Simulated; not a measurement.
**Input and output of a self-consistent single point for LiLuS2 (P1, 8 atoms in the cell) (unnamed code)**

Level of theory: LDA (PW92), default PAW files made with PBE (plane waves; the unnamed code).

Input:

Input for the unnamed code:
```yaml
# LiLuS2
crystal:
  lattice:
    - [-2.871463, 2.871463, 5.658774]
    - [2.871463, -2.871463, 5.658774]
    - [2.871463, 2.871463, -5.658774]
  atoms:
    - { symbol: Li, position: [0.752828, 0.253991, 0.506931] }
    - { symbol: Li, position: [0.001268, 0.001475, 0.004274] }
    - { symbol: Lu, position: [0.250741, 0.754024, 0.501583] }
    - { symbol: Lu, position: [0.496525, 0.498306, -0.003109] }
    - { symbol: S, position: [0.136542, 0.124027, 0.511158] }
    - { symbol: S, position: [0.615342, 0.621417, 0.482970] }
    - { symbol: S, position: [0.378430, 0.864203, 0.991804] }
    - { symbol: S, position: [0.868324, 0.382557, 0.004388] }
basis:
  ecutwfc: 420.0
kpoints:
  mp_grid: { grid: [4, 4, 5] }
hamiltonian:
  xc: lda
  pseudopotentials: { kind: paw }
scf:
  occupations: { method: cold, width: 0.136 }
output:
  forces: true
  eigenvalues: true
  stress: true
```

The program printed (abridged):

```
WARN dft: RAYON_NUM_THREADS=1 ignored (pool sized by the plan → 1); use --threads N
Pseudopotentials: kind: paw
Pseudopotential: Li, paw, valence charge 3
Pseudopotential: Lu, paw, valence charge 25
Pseudopotential: S, paw, valence charge 6
Crystal: 8 atoms, lattice volume = 186.633 Å³
Basis set: ecut = 420 eV, 3691 PW (Γ)
Bands: 48, of which v1, the nominal top of the filled ones, is band 40 counted from 1 (39 counted from 0)
Symmetry: 1 space group operations
Space group: P1 (ITA 1), of the structure as read, at distance tolerance 5.7e-5 Å
k-points: 42 of 80 (time reversal used)
PAW frozen core: Lu, regenerated for the run's functional, and the local potential with it
PAW frozen core: S, regenerated for the run's functional, and the local potential with it
Initial density: superposition of atomic densities (neutral atoms: chi_scale 0, normalization atom), corrected by the library's trained network
Initial wavefunctions: pseudopotential atomic-orbital guess
Eigensolver: davidson
Functional: x = slater, c = lda
SCF iter   1: F=—  HF=-32880.141629 eV  |F-HF|=—  |Δ(HF+E_count)|=         —  Δρ=5.94e-3  dr2=8.71e-2  ethr=1.77e-3  ⟨swp⟩=8.2  Hψ=8516  notcnv=0
all-band conjugate gradients solve this SCF's bands
preconditioner: auto → Resta (q_TF=auto, 2.369 Å⁻¹)
SCF iter   2: F=—  HF=-32880.116512 eV  |F-HF|=—  |Δ(HF+E_count)|=   2.51e-2  S|Δr|=    0.00e0  Δρ=3.26e-3  dr2=2.02e-2  ethr=1.09e-4  ⟨swp⟩=2.0  Hψ=3735  notcnv=0
SCF iter   3: F=—  HF=-32880.115431 eV  |F-HF|=—  |Δ(HF+E_count)|=   1.08e-3  S|Δr|=    0.00e0  Δρ=1.89e-3  dr2=5.39e-3  ethr=2.52e-5  ⟨swp⟩=2.0  Hψ=3587  notcnv=0
SCF iter   4: F=—  HF=-32880.108821 eV  |F-HF|=—  |Δ(HF+E_count)|=   6.61e-3  S|Δr|=    0.00e0  Δρ=6.57e-4  dr2=8.38e-4  ethr=6.74e-6  ⟨swp⟩=2.2  Hψ=3666  notcnv=0
SCF iter   5: F=—  HF=-32880.108764 eV  |F-HF|=—  |Δ(HF+E_count)|=   5.79e-5  S|Δr|=    0.00e0  Δρ=1.40e-4  dr2=5.02e-5  ethr=1.05e-6  ⟨swp⟩=2.0  Hψ=3950  notcnv=0  defer=1
SCF iter   6: F=—  HF=-32880.108753 eV  |F-HF|=—  |Δ(HF+E_count)|=   1.08e-5  S|Δr|=    0.00e0  Δρ=8.51e-5  dr2=1.27e-5  ethr=6.27e-8  ⟨swp⟩=2.1  Hψ=3606  notcnv=0  defer=1
SCF iter   7: F=—  HF=-32880.108745 eV  |F-HF|=—  |Δ(HF+E_count)|=   7.73e-6  S|Δr|=    0.00e0  Δρ=4.56e-5  dr2=3.92e-6  ethr=1.58e-8  ⟨swp⟩=2.9  Hψ=3940  notcnv=0  defer=1
SCF iter   8: F=—  HF=-32880.108745 eV  |F-HF|=—  |Δ(HF+E_count)|=   1.28e-7  S|Δr|=    0.00e0  Δρ=1.39e-5  dr2=4.75e-7  ethr=4.90e-9  ⟨swp⟩=2.0  Hψ=2975  notcnv=0  defer=1
SCF iter   9: F=-32880.108745 eV  HF=-32880.108745 eV  |F-HF|=4.02e-9  |Δ(HF+E_count)|=   2.47e-7  S|Δr|=    0.00e0  Δρ=3.14e-6  dr2=2.65e-8  ethr=1.25e-10  ⟨swp⟩=12.5  Hψ=11982  notcnv=0
SCF 1 converged in 9 iterations: F = -32880.108745 eV  dr2 = 2.65e-8
SCF converged after 9 iterations
Stability not checked (fill_not_monotonic)
Free energy (F): -32880.108745 eV
Harris-Foulkes:  -32880.108745 eV  (|F-HF|=4.02e-9)
Internal energy: -32880.108745 eV  (E = F + TS)
E sigma→0 (E₀):  -32880.108745 eV
Fermi energy:    5.919225 eV
Step filling:    the computed levels leave a gap of 2.9476 eV = 21.7 smearing widths
--- Per-component energies (eV) ---
  E_band       = -516.753967
  E_kinetic    = 1324.706502
  E_local      = -18443.339493  (includes V_loc(G=0)·N_el)
  E_nonlocal   = 1228.507878
  E_hartree    = 7817.504510
  E_xc         = -844.517806
  E_vxc        = -901.447760  (∫ρ·V_xc dr)
  E_paw        = -16587.485498  (= ΣΔE_a)
  E_vpaw       = 639.816379  (= ΣTr[D̂ρ^β])
  E_aug_tail   = 0.000078  (compensation charges beyond the density's cutoff)
  E_ewald      = -7380.734976
  E_core_change = 5.250060  (= ΣΔE_core)
  E_smearing   = 0.000000  (= −TS)
  E_closure    = 0.000000  (closes the sum)
  Σ components = -32880.108745   (vs F -32880.108745, Δ=0.00e0)
--- Forces (eV/Å), atoms counted from 1 ---
  atom   1  Li    -0.03921624    -0.03811546    -0.01342424
  atom   2  Li    -0.04253741    -0.03558189     0.04148713
  atom   3  Lu    -0.52049763     0.15113323    -0.39972010
  atom   4  Lu    -0.04344825    -0.04300586     0.24224440
  atom   5  S      0.05035397    -1.25594106     0.02119152
  atom   6  S      0.38923873     1.02177867    -0.34298230
  atom   7  S      0.98765241    -0.16500954     0.13852749
  atom   8  S     -0.78154597     0.36473911     0.31267570
  max |Σ_I F_I| component: 2.80e-6 eV/Å
--- Stress (GPa, compression-positive) ---
        2.565293      -0.130929       0.136107
       -0.130929       2.459794      -0.674883
        0.136107      -0.674883       2.740844
  P = ⅓ Tr σ = 2.5886 GPa (25.886 kbar)
  The stress holds the Pulay correction. Without it, at fixed plane waves, as pw.x and ABINIT print it: P = 2.5643 GPa
--- Band table (eV; the first three rows and the last of 42) ---
  k-point 0: bands = ["-49.5603", "-49.3938", "-38.5382", "-38.4962", "-20.4076", "-20.3858", "-20.3769", "-20.2527", "-20.2425", "-20.2248", "-6.5626", "-5.7084", "-5.6462", "-5.6347", "1.3574", "1.5508", "1.5807", "1.5812", "1.5910", "1.5942", [...]
  k-point 1: bands = ["-49.5603", "-49.3938", "-38.5382", "-38.4962", "-20.4089", "-20.3847", "-20.3767", "-20.2541", "-20.2411", "-20.2257", "-6.4280", "-5.7725", "-5.7083", "-5.6526", "1.4006", "1.5571", "1.5742", "1.5810", "1.5890", "1.5924", [...]
  k-point 2: bands = ["-49.5603", "-49.3938", "-38.5382", "-38.4962", "-20.4107", "-20.3833", "-20.3764", "-20.2568", "-20.2369", "-20.2287", "-6.1309", "-5.9015", "-5.7930", "-5.7340", "1.4327", "1.5147", "1.5804", "1.5840", "1.5887", "1.5934", [...]
  k-point 41: bands = ["-49.5603", "-49.3938", "-38.5382", "-38.4962", "-20.4071", "-20.3871", "-20.3697", "-20.2491", "-20.2419", "-20.2364", "-6.1419", "-6.0613", "-5.7126", "-5.6612", "1.4470", "1.5084", "1.5796", "1.5823", "1.5888", "1.5939", [...]
```

The run converged in 9 iterations.

The starting cell was generated: these elements placed on a structure prototype, without a prior relaxation; it need not be a known phase or ordering of this composition. Its atoms were displaced at random. Spin-orbit coupling is off. Forces in this geometry exceed 1 eV/Å. The unnamed code's pressure includes its estimate of the finite-basis (Pulay) stress.

Cost on one core of a shared machine: roughly 30 s.
